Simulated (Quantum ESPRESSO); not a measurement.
# Complex bands of RbSrBr3 (cubic perovskite type) under compression and tension, part 3 of 4

How does squeezing or stretching RbSrBr3 (cubic perovskite type) change its quality as a tunnel barrier?

Quantum ESPRESSO 7.5; plane-wave DFT, PBE, GBRV ultrasoft pseudopotentials.

So far: The starting structure; Ground state, a = 5.641 Å; Complex bands with pwcond.x, a = 5.641 Å.

The structure was built from a prototype and need not be the compound's stable phase.

## Step 4: Self-consistent run, a = 5.821 Å

The input, a1.scf.in:

```
&control
  prefix = 'a1.scf'
  outdir = './out'
  pseudo_dir = './pseudo'
  calculation = 'scf'
  tprnfor = .true.
/
&system
  ibrav = 0
  nat = 5
  ntyp = 3
  ecutwfc = 40
  ecutrho = 200
  occupations = 'fixed'
  nbnd = 24
/
&electrons
  conv_thr = 1e-09
  mixing_beta = 0.6
  electron_maxstep = 120
/
ATOMIC_SPECIES
  Rb  85.4678  rb_pbe_v1.uspp.F.UPF
  Br  79.9040  br_pbe_v1.4.uspp.F.UPF
  Sr  87.6200  sr_pbe_v1.uspp.F.UPF
CELL_PARAMETERS angstrom
  5.82100000000000 0.00000000000000 0.00000000000000
  0.00000000000000 5.82100000000000 0.00000000000000
  0.00000000000000 0.00000000000000 5.82100000000000
ATOMIC_POSITIONS crystal
  Rb  0.000000000000 0.000000000000 0.000000000000
  Br  0.500000000000 0.500000000000 0.000000000000
  Sr  0.500000000000 0.500000000000 0.500000000000
  Br  0.500000000000 0.000000000000 0.500000000000
  Br  0.000000000000 0.500000000000 0.500000000000
K_POINTS automatic
  4 4 4 0 0 0
```

The run is started by

```console
OMP_NUM_THREADS=1 mpirun -n 4 pw.x -nk 4 -in a1.scf.in > a1.scf.out
```

The program printed:

```text
[banner, memory and clock lines left out]
Program PWSCF v.7.5 starts
[...]
Message from routine setup:
[...]
number of electrons       =        40.00
     number of Kohn-Sham states=           24
     kinetic-energy cutoff     =      40.0000  Ry
     charge density cutoff     =     200.0000  Ry
[...]
number of k points=    10
[...]
Dense  grid:    63581 G-vectors     FFT dimensions: (  50,  50,  50)
[...]
negative rho (up, down):  1.341E-01 0.000E+00
     Starting wfcs are   35 randomized atomic wfcs
[...]
negative rho (up, down):  1.329E-01 0.000E+00
[...]
estimated scf accuracy    <       0.13607317 Ry
[...]
negative rho (up, down):  1.343E-01 0.000E+00
[...]
estimated scf accuracy    <       0.01153579 Ry
[...]
negative rho (up, down):  1.352E-01 0.000E+00
[...]
estimated scf accuracy    <       0.00103197 Ry
[...]
negative rho (up, down):  1.351E-01 0.000E+00
[...]
estimated scf accuracy    <       0.00004067 Ry
[...]
negative rho (up, down):  1.350E-01 0.000E+00
[...]
estimated scf accuracy    <       0.00000117 Ry
[...]
negative rho (up, down):  1.350E-01 0.000E+00
[...]
estimated scf accuracy    <       0.00000014 Ry
[...]
negative rho (up, down):  1.350E-01 0.000E+00
[...]
estimated scf accuracy    <       0.00000002 Ry
[...]
negative rho (up, down):  1.350E-01 0.000E+00
[...]
highest occupied, lowest unoccupied level (ev):     1.7060    5.7278
!    total energy              =    -264.55668678 Ry
     estimated scf accuracy    <          1.1E-10 Ry
[...]
one-electron contribution =     -60.12034559 Ry
     hartree contribution      =      42.55940882 Ry
     xc contribution           =    -110.02166209 Ry
     ewald contribution        =    -136.97408791 Ry
     convergence has been achieved in   8 iterations
     negative rho (up, down):  1.350E-01 0.000E+00
[...]
Total force =     0.000000     Total SCF correction =     0.000000
[...]
```

Wall time 12 s (4 MPI ranks of Arm Neoverse V1, shared host); peak memory 0.52 GiB.

This step gave:

| Quantity | Value |
| --- | --- |
| free energy | -3599.4771 eV |
| valence top, on the run's zero | 1.706 eV |
| conduction bottom, on the run's zero | 5.728 eV |
| gap by band count | 4.022 eV |

## Step 5: Complex bands with pwcond.x, a = 5.821 Å

The input, a1.cbs.in:

```
&inputcond
  outdir = './out'
  prefixl = 'a1.scf'
  band_file = 'a1.cbs'
  ikind = 0
  ewind = 4.0
  epsproj = 1e-05
  nz1 = 7
  energy0 = 5.98
  denergy = -0.23
/
3
  0.00000000 0.00000000 1.00000000
  0.50000000 0.00000000 1.00000000
  0.50000000 0.50000000 1.00000000
31
```

The run is started by

```console
OMP_NUM_THREADS=1 mpirun -n 4 pwcond.x -in a1.cbs.in > a1.cbs.out
```

The program printed:

```text
[banner, memory and clock lines left out]
Program PWCOND v.7.5 starts
[citation notice left out]

[...]
./out/a1.scf.save/

[...]
negative rho (up, down):  1.350E-01 0.000E+00
     Reading collected, re-writing distributed wavefunctions

===== INPUT FILE containing the left lead =====

     GEOMETRY:

     lattice parameter (alat)  =      11.0001  a.u.
     the volume                =    1331.0348 (a.u.)^3
     the cross section         =     121.0021 (a.u.)^2
     l of the unit cell        =       1.0000 (alat)
[...]
0.0477970  -0.0000000  -0.6900000
   0.0477970  -0.0000000  -0.6900000
 Left moving states:
   k1(2pi/a)   k2(2pi/a)   E-Ef (eV)
  -0.0477970  -0.0000000  -0.6900000
  -0.0477970  -0.0000000  -0.6900000

---  E-Ef =   -0.9200000  k =    0.5000000   0.5000000
---  ie =         31  ik =          3
 Nchannels of the left tip =            3
 Right moving states:
   k1(2pi/a)   k2(2pi/a)   E-Ef (eV)
  -0.0412749   0.0000000  -0.9200000
  -0.0412749   0.0000000  -0.9200000
  -0.1110218   0.0000000  -0.9200000
 Left moving states:
   k1(2pi/a)   k2(2pi/a)   E-Ef (eV)
   0.0412749   0.0000000  -0.9200000
   0.0412749   0.0000000  -0.9200000
   0.1110218   0.0000000  -0.9200000

[...]
```

Elapsed: 9.4 min, on 4 MPI ranks; peak memory 0.48 GiB; 38 min of CPU time.

Read from the output:

```
peak of the smallest κ at the zone centre : 0.292 Å⁻¹
energy of the peak at the zone centre     : 2.07 eV
peak of the smallest κ at (1/2, 0)        : 0.334 Å⁻¹
peak of the smallest κ at (1/2, 1/2)      : 0.36 Å⁻¹
```

K across = (0, 0) in the cell's reciprocal vectors; values within 0.0025 1/Å of each other count once, columns are sorted by size at each energy, a dash where no further value was kept. Table of Im kz of the slowest decaying states by energy, zero at the highest filled level of the SCF mesh:

| energy (eV) | decay 1 (Å⁻¹) | decay 2 (Å⁻¹) | decay 3 (Å⁻¹) |
| --- | --- | --- | --- |
| -0.92 | 0.129 | 0.344 | 0.423 |
| -0.69 | 0.2 | 0.405 | 0.756 |
| -0.46 | 0.189 | 0.204 | 0.443 |
| -0.23 | 0.386 | 0.468 | 0.574 |
| 0.00 | 0.142 | 0.294 | 0.459 |
| 0.23 | 0.19 | 0.363 | 0.496 |
| 0.46 | 0.221 | 0.403 | 0.502 |
| 0.69 | 0.243 | 0.43 | 0.505 |
| 0.92 | 0.259 | 0.448 | 0.505 |
| 1.15 | 0.272 | 0.459 | 0.501 |
| 1.38 | 0.281 | 0.466 | 0.496 |
| 1.61 | 0.287 | 0.469 | 0.489 |
| 1.84 | 0.291 | 0.469 | 0.479 |
| 2.07 | 0.292 | 0.466 | 0.567 |
| 2.30 | 0.29 | 0.455 | 0.46 |
| 2.53 | 0.286 | 0.441 | 0.452 |
| 2.76 | 0.278 | 0.425 | 0.441 |
| 2.99 | 0.265 | 0.409 | 0.429 |
| 3.22 | 0.246 | 0.393 | 0.414 |
| 3.45 | 0.218 | 0.378 | 0.396 |
| 3.68 | 0.176 | 0.364 | 0.375 |
| 3.91 | 0.104 | 0.351 | 0.476 |
| 4.14 | 0.324 | 0.339 | 0.457 |
| 4.37 | 0.291 | 0.327 | 0.435 |
| 4.60 | 0.252 | 0.315 | 0.411 |
| 4.83 | 0.2 | 0.302 | 0.384 |
| 5.06 | 0.125 | 0.275 | 0.289 |
| 5.29 | 0.274 | 0.317 | 0.404 |
| 5.52 | 0.186 | 0.257 | 0.274 |
| 5.75 | 0.218 | 0.233 | 0.289 |
| 5.98 | 0.136 | 0.168 | 0.246 |

## Step 6: SCF with pw.x, a = 6.001 Å

a2.scf.in is the input of step 4 with these lines changed:

```diff
@@ -1,3 +1,3 @@
 &control
-  prefix = 'a1.scf'
+  prefix = 'a2.scf'
   outdir = './out'
@@ -26,5 +26,5 @@
 CELL_PARAMETERS angstrom
-  5.82100000000000 0.00000000000000 0.00000000000000
-  0.00000000000000 5.82100000000000 0.00000000000000
-  0.00000000000000 0.00000000000000 5.82100000000000
+  6.00100000000000 0.00000000000000 0.00000000000000
+  0.00000000000000 6.00100000000000 0.00000000000000
+  0.00000000000000 0.00000000000000 6.00100000000000
 ATOMIC_POSITIONS crystal
```

The run is started by

```console
OMP_NUM_THREADS=1 mpirun -n 4 pw.x -nk 4 -in a2.scf.in > a2.scf.out
```

The program printed:

```text
[banner, memory and clock lines left out]
Program PWSCF v.7.5 starts
[...]
Message from routine setup:
[...]
number of electrons       =        40.00
     number of Kohn-Sham states=           24
     kinetic-energy cutoff     =      40.0000  Ry
     charge density cutoff     =     200.0000  Ry
[...]
number of k points=    10
[...]
Dense  grid:    69791 G-vectors     FFT dimensions: (  54,  54,  54)
[...]
negative rho (up, down):  1.332E-01 0.000E+00
     Starting wfcs are   35 randomized atomic wfcs
[...]
negative rho (up, down):  1.317E-01 0.000E+00
[...]
estimated scf accuracy    <       0.15216487 Ry
[...]
negative rho (up, down):  1.331E-01 0.000E+00
[...]
estimated scf accuracy    <       0.01372611 Ry
[...]
negative rho (up, down):  1.340E-01 0.000E+00
[...]
estimated scf accuracy    <       0.00117121 Ry
[...]
negative rho (up, down):  1.340E-01 0.000E+00
[...]
estimated scf accuracy    <       0.00004468 Ry
[...]
negative rho (up, down):  1.339E-01 0.000E+00
[...]
estimated scf accuracy    <       0.00000142 Ry
[...]
negative rho (up, down):  1.338E-01 0.000E+00
[...]
estimated scf accuracy    <       0.00000013 Ry
[...]
negative rho (up, down):  1.338E-01 0.000E+00
[...]
estimated scf accuracy    <       0.00000002 Ry
[...]
negative rho (up, down):  1.338E-01 0.000E+00
[...]
highest occupied, lowest unoccupied level (ev):     1.0637    4.9371
!    total energy              =    -264.56387118 Ry
     estimated scf accuracy    <          2.2E-10 Ry
[...]
one-electron contribution =     -66.44807731 Ry
     hartree contribution      =      44.65869846 Ry
     xc contribution           =    -109.90894230 Ry
     ewald contribution        =    -132.86555003 Ry
     convergence has been achieved in   8 iterations
     negative rho (up, down):  1.338E-01 0.000E+00
[...]
Total force =     0.000000     Total SCF correction =     0.000000
[...]
```

Run time: 13 s. Hardware: 4 MPI ranks; peak memory 0.48 GiB.

This step gave:

- free energy: -3599.5748 eV
- valence top, on the run's zero: 1.064 eV
- conduction bottom, on the run's zero: 4.937 eV
- gap by band count: 3.873 eV

The run needed 8 iterations to bring the estimated error under 1e-09 Ry.

## Step 7: Complex band structure, a = 6.001 Å

a2.cbs.in is the input of step 5 with these lines changed:

```diff
@@ -2,4 +2,4 @@
   outdir = './out'
-  prefixl = 'a1.scf'
-  band_file = 'a1.cbs'
+  prefixl = 'a2.scf'
+  band_file = 'a2.cbs'
   ikind = 0
```

The run is started by

```console
OMP_NUM_THREADS=1 mpirun -n 4 pwcond.x -in a2.cbs.in > a2.cbs.out
```

The program printed:

```text
[banner, memory and clock lines left out]
Program PWCOND v.7.5 starts
[citation notice left out]

[...]
./out/a2.scf.save/

[...]
negative rho (up, down):  1.338E-01 0.000E+00
     Reading collected, re-writing distributed wavefunctions

===== INPUT FILE containing the left lead =====

     GEOMETRY:

     lattice parameter (alat)  =      11.3402  a.u.
     the volume                =    1458.3692 (a.u.)^3
     the cross section         =     128.6012 (a.u.)^2
     l of the unit cell        =       1.0000 (alat)
[...]
---  ie =         30  ik =          3
 Nchannels of the left tip =            0
 Right moving states:
   k1(2pi/a)   k2(2pi/a)   E-Ef (eV)
 Left moving states:
   k1(2pi/a)   k2(2pi/a)   E-Ef (eV)

---  E-Ef =   -0.9200000  k =    0.5000000   0.5000000
---  ie =         31  ik =          3
 Nchannels of the left tip =            3
 Right moving states:
   k1(2pi/a)   k2(2pi/a)   E-Ef (eV)
  -0.1075146   0.0000000  -0.9200000
  -0.1164659   0.0000000  -0.9200000
  -0.1164659   0.0000000  -0.9200000
 Left moving states:
   k1(2pi/a)   k2(2pi/a)   E-Ef (eV)
   0.1075146   0.0000000  -0.9200000
   0.1164659   0.0000000  -0.9200000
   0.1164659   0.0000000  -0.9200000

[...]
```

The job ended after 10 min (4 MPI ranks; peak memory 0.5 GiB; 41 min of CPU time).

Read from the output:

| Item | Value |
| --- | --- |
| peak of the smallest κ at the zone centre | 0.296 Å⁻¹ |
| energy of the peak at the zone centre | 1.84 eV |
| peak of the smallest κ at (1/2, 0) | 0.34 Å⁻¹ |
| peak of the smallest κ at (1/2, 1/2) | 0.369 Å⁻¹ |

K across = (0, 0) in the cell's reciprocal vectors; values within 0.0025 1/Å of each other count once, columns are sorted by size at each energy, a dash where no further value was kept. Im kz of the slowest decaying states against energy, zero at the highest filled level of the SCF mesh:

| energy (eV) | decay 1 (Å⁻¹) | decay 2 (Å⁻¹) | decay 3 (Å⁻¹) |
| --- | --- | --- | --- |
| -0.92 | 0.092 | 0.177 | 0.322 |
| -0.69 | 0.358 | 0.398 | 0.796 |
| -0.23 | 0.045 | 0.106 | 0.367 |
| 0.00 | 0.158 | 0.308 | 0.46 |
| 0.46 | 0.235 | 0.419 | 0.512 |
| 0.69 | 0.256 | 0.447 | 0.515 |
| 1.15 | 0.282 | 0.477 | 0.511 |
| 1.38 | 0.29 | 0.485 | 0.505 |
| 1.61 | 0.295 | 0.488 | 0.497 |
| 2.07 | 0.295 | 0.475 | 0.485 |
| 2.30 | 0.292 | 0.461 | 0.479 |
| 2.76 | 0.273 | 0.429 | 0.46 |
| 2.99 | 0.256 | 0.413 | 0.448 |
| 3.45 | 0.195 | 0.38 | 0.415 |
| 3.68 | 0.137 | 0.364 | 0.394 |
| 3.91 | 0.35 | 0.37 | 0.489 |
| 4.37 | 0.309 | 0.322 | 0.448 |
| 4.60 | 0.27 | 0.307 | 0.423 |
| 5.06 | 0.146 | 0.276 | 0.313 |
| 5.29 | 0.258 | 0.327 | 0.42 |
| 5.75 | 0.21 | 0.227 | 0.298 |
| 5.98 | 0.143 | 0.16 | 0.245 |

K across = (1/2, 0) in the cell's reciprocal vectors; values within 0.0025 1/Å of each other count once, columns are sorted by size at each energy, a dash where no further value was kept. Table of Im kz of the slowest decaying states by energy, zero at the highest filled level of the SCF mesh:

| energy (eV) | decay 1 (Å⁻¹) | decay 2 (Å⁻¹) | decay 3 (Å⁻¹) |
| --- | --- | --- | --- |
| -0.92 | 0.264 | 0.415 | 0.503 |
| -0.69 | 0.037 | 0.087 | 0.131 |
| -0.23 | 0.127 | 0.182 | 0.586 |
| 0.00 | 0.06 | 0.21 | 0.314 |
| 0.46 | 0.277 | 0.414 | 0.426 |
| 0.69 | 0.296 | 0.455 | 0.544 |
| 1.15 | 0.321 | 0.488 | 0.625 |
| 1.38 | 0.328 | 0.497 | 0.629 |
| 1.61 | 0.334 | 0.501 | 0.629 |
| 2.07 | 0.339 | 0.5 | 0.623 |
| 2.30 | 0.34 | 0.495 | 0.617 |
| 2.76 | 0.337 | 0.479 | 0.599 |
| 2.99 | 0.333 | 0.467 | 0.587 |
| 3.45 | 0.322 | 0.437 | 0.559 |
| 3.68 | 0.314 | 0.418 | 0.542 |
| 3.91 | 0.304 | 0.397 | 0.523 |
| 4.37 | 0.279 | 0.343 | 0.478 |
| 4.60 | 0.262 | 0.309 | 0.45 |
| 5.06 | 0.212 | 0.379 | 0.417 |
| 5.29 | 0.134 | 0.169 | 0.264 |
| 5.75 | 0.312 | 0.371 | 0.443 |
| 5.98 | 0.275 | 0.32 | 0.403 |

K across = (1/2, 1/2) in the cell's reciprocal vectors; values within 0.0025 1/Å of each other count once, columns are sorted by size at each energy, a dash where no further value was kept. Im kz of the slowest decaying states against energy, zero at the highest filled level of the SCF mesh:

| energy (eV) | decay 1 (Å⁻¹) | decay 2 (Å⁻¹) | decay 3 (Å⁻¹) |
| --- | --- | --- | --- |
| -0.92 | 0.479 | 0.845 | 0.924 |
| -0.69 | 0.014 | 0.156 | 0.538 |
| -0.23 | 0.263 | 0.599 | 0.792 |
| 0.00 | 0.021 | 0.078 | 0.291 |
| 0.46 | 0.327 | 0.364 | 0.634 |
| 0.69 | 0.339 | 0.438 | 0.638 |
| 1.15 | 0.356 | 0.562 | 0.637 |
| 1.38 | 0.361 | 0.633 | 0.805 |
| 1.61 | 0.365 | 0.627 | 0.719 |
| 2.07 | 0.369 | 0.61 | 0.711 |
| 2.30 | 0.369 | 0.598 | 0.705 |
| 2.76 | 0.365 | 0.569 | 0.689 |
| 2.99 | 0.362 | 0.551 | 0.678 |
| 3.45 | 0.353 | 0.509 | 0.654 |
| 3.68 | 0.346 | 0.485 | 0.64 |
| 3.91 | 0.339 | 0.457 | 0.624 |
| 4.37 | 0.321 | 0.389 | 0.589 |
| 4.60 | 0.31 | 0.347 | 0.569 |
| 5.06 | 0.228 | 0.284 | 0.514 |
| 5.29 | 0.117 | 0.268 | 0.471 |
| 5.75 | 0.227 | 0.361 | 0.429 |
| 5.98 | 0.2 | 0.282 | 0.386 |

## Step 8: SCF with pw.x, a = 6.181 Å

a3.scf.in is the input of step 6 with these lines changed:

```diff
@@ -1,3 +1,3 @@
 &control
-  prefix = 'a2.scf'
+  prefix = 'a3.scf'
   outdir = './out'
@@ -26,5 +26,5 @@
 CELL_PARAMETERS angstrom
-  6.00100000000000 0.00000000000000 0.00000000000000
-  0.00000000000000 6.00100000000000 0.00000000000000
-  0.00000000000000 0.00000000000000 6.00100000000000
+  6.18100000000000 0.00000000000000 0.00000000000000
+  0.00000000000000 6.18100000000000 0.00000000000000
+  0.00000000000000 0.00000000000000 6.18100000000000
 ATOMIC_POSITIONS crystal
```

The run is started by

```console
OMP_NUM_THREADS=1 mpirun -n 4 pw.x -nk 4 -in a3.scf.in > a3.scf.out
```

The program printed:

```text
[banner, memory and clock lines left out]
Program PWSCF v.7.5 starts
[...]
Message from routine setup:
[...]
number of electrons       =        40.00
     number of Kohn-Sham states=           24
     kinetic-energy cutoff     =      40.0000  Ry
     charge density cutoff     =     200.0000  Ry
[...]
number of k points=    10
[...]
Dense  grid:    76237 G-vectors     FFT dimensions: (  54,  54,  54)
[...]
negative rho (up, down):  1.343E-01 0.000E+00
     Starting wfcs are   35 randomized atomic wfcs
[...]
negative rho (up, down):  1.328E-01 0.000E+00
[...]
estimated scf accuracy    <       0.17161968 Ry
[...]
negative rho (up, down):  1.342E-01 0.000E+00
[...]
estimated scf accuracy    <       0.01637846 Ry
[...]
negative rho (up, down):  1.352E-01 0.000E+00
[...]
estimated scf accuracy    <       0.00133944 Ry
[...]
negative rho (up, down):  1.352E-01 0.000E+00
[...]
estimated scf accuracy    <       0.00004967 Ry
[...]
negative rho (up, down):  1.350E-01 0.000E+00
[...]
estimated scf accuracy    <       0.00000149 Ry
[...]
negative rho (up, down):  1.350E-01 0.000E+00
[...]
estimated scf accuracy    <       0.00000009 Ry
[...]
negative rho (up, down):  1.350E-01 0.000E+00
[...]
estimated scf accuracy    <       0.00000001 Ry
[...]
negative rho (up, down):  1.350E-01 0.000E+00
[...]
highest occupied, lowest unoccupied level (ev):     0.5076    4.2333
!    total energy              =    -264.55755207 Ry
     estimated scf accuracy    <          8.7E-10 Ry
[...]
one-electron contribution =     -72.46781922 Ry
     hartree contribution      =      46.72142876 Ry
     xc contribution           =    -109.81485587 Ry
     ewald contribution        =    -128.99630573 Ry
     convergence has been achieved in   8 iterations
     negative rho (up, down):  1.350E-01 0.000E+00
[...]
Total force =     0.000000     Total SCF correction =     0.000000
[...]
```

The job ended after 14 s (4 MPI ranks; peak memory 0.59 GiB; 54 s of CPU time).

This step gave:

| Property | Result |
| --- | --- |
| free energy | -3599.4889 eV |
| valence top, on the run's zero | 0.5076 eV |
| conduction bottom, on the run's zero | 4.233 eV |
| gap by band count | 3.726 eV |

## Step 9: Complex bands with pwcond.x, a = 6.181 Å

a3.cbs.in is the input of step 7 with these lines changed:

```diff
@@ -2,4 +2,4 @@
   outdir = './out'
-  prefixl = 'a2.scf'
-  band_file = 'a2.cbs'
+  prefixl = 'a3.scf'
+  band_file = 'a3.cbs'
   ikind = 0
```

The run is started by

```console
OMP_NUM_THREADS=1 mpirun -n 4 pwcond.x -in a3.cbs.in > a3.cbs.out
```

The program printed:

```text
[banner, memory and clock lines left out]
Program PWCOND v.7.5 starts
[citation notice left out]

[...]
./out/a3.scf.save/

[...]
negative rho (up, down):  1.350E-01 0.000E+00
     Reading collected, re-writing distributed wavefunctions

===== INPUT FILE containing the left lead =====

     GEOMETRY:

     lattice parameter (alat)  =      11.6804  a.u.
     the volume                =    1593.5762 (a.u.)^3
     the cross section         =     136.4317 (a.u.)^2
     l of the unit cell        =       1.0000 (alat)
[...]
-0.0615897   0.0000000  -0.6900000
  -0.0615897   0.0000000  -0.6900000
 Left moving states:
   k1(2pi/a)   k2(2pi/a)   E-Ef (eV)
   0.0615897   0.0000000  -0.6900000
   0.0615897   0.0000000  -0.6900000

---  E-Ef =   -0.9200000  k =    0.5000000   0.5000000
---  ie =         31  ik =          3
 Nchannels of the left tip =            3
 Right moving states:
   k1(2pi/a)   k2(2pi/a)   E-Ef (eV)
  -0.1211261   0.0000000  -0.9200000
  -0.2105890   0.0000000  -0.9200000
  -0.2105890   0.0000000  -0.9200000
 Left moving states:
   k1(2pi/a)   k2(2pi/a)   E-Ef (eV)
   0.1211260   0.0000000  -0.9200000
   0.2105891   0.0000000  -0.9200000
   0.2105891   0.0000000  -0.9200000

[...]
```

Wall time 12 min (4 MPI ranks); peak memory 0.55 GiB; 47 min of CPU time.

Read from the output:

```
peak of the smallest κ at the zone centre : 0.3 Å⁻¹
energy of the peak at the zone centre     : 1.61 eV
peak of the smallest κ at (1/2, 0)        : 0.345 Å⁻¹
peak of the smallest κ at (1/2, 1/2)      : 0.376 Å⁻¹
```

K across = (0, 0) in the cell's reciprocal vectors; values within 0.0025 1/Å of each other count once, columns are sorted by size at each energy, a dash where no further value was kept. Table of Im kz of the slowest decaying states by energy, zero at the highest filled level of the SCF mesh:

| energy (eV) | decay 1 (Å⁻¹) | decay 2 (Å⁻¹) | decay 3 (Å⁻¹) |
| --- | --- | --- | --- |
| -0.92 | 0.19 | 0.228 | 0.288 |
| -0.69 | 0.168 | 0.385 | 0.445 |
| -0.46 | 0.126 | 0.442 | 0.67 |
| -0.23 | 0.051 | 0.115 | 0.34 |
| 0.00 | 0.169 | 0.317 | 0.461 |
| 0.23 | 0.217 | 0.39 | 0.513 |
| 0.46 | 0.247 | 0.433 | 0.52 |
| 0.69 | 0.267 | 0.462 | 0.524 |
| 0.92 | 0.281 | 0.482 | 0.523 |
| 1.15 | 0.291 | 0.494 | 0.519 |
| 1.38 | 0.297 | 0.502 | 0.513 |
| 1.61 | 0.3 | 0.504 | 0.601 |
| 1.84 | 0.3 | 0.493 | 0.505 |
| 2.07 | 0.297 | 0.48 | 0.502 |
| 2.30 | 0.291 | 0.465 | 0.496 |
| 2.76 | 0.265 | 0.432 | 0.477 |
| 2.99 | 0.243 | 0.414 | 0.463 |
| 3.22 | 0.211 | 0.396 | 0.448 |
| 3.45 | 0.163 | 0.379 | 0.429 |
| 3.68 | 0.068 | 0.362 | 0.408 |
| 3.91 | 0.345 | 0.384 | 0.499 |
| 4.14 | 0.329 | 0.355 | 0.479 |
| 4.37 | 0.313 | 0.321 | 0.456 |
| 4.60 | 0.28 | 0.295 | 0.431 |
| 4.83 | 0.227 | 0.277 | 0.403 |
| 5.06 | 0.15 | 0.257 | 0.317 |
| 5.29 | 0 | 0.234 | 0.331 |
| 5.52 | 0.207 | 0.23 | 0.285 |
| 5.75 | 0.172 | 0.224 | 0.318 |
| 5.98 | 0.116 | 0.126 | 0.246 |

(Part 3 of 4 ends here.)

[Logs are printed without paths, hosts, clocks, repeated set-up lines and the standing remarks that a program may print on its own settings, such as how far it seeks lower states.]

[Hosts, paths, dates, database ids (printed as entryN), source tags and the programs' standing remarks are cut or masked in the printed files.]

[Maps of the electrostatic potential energy from the unnamed code leave out the sawtooth potential of an applied field or a dipole correction, so their vacuum need not be flat; planar profiles and work functions include it.]
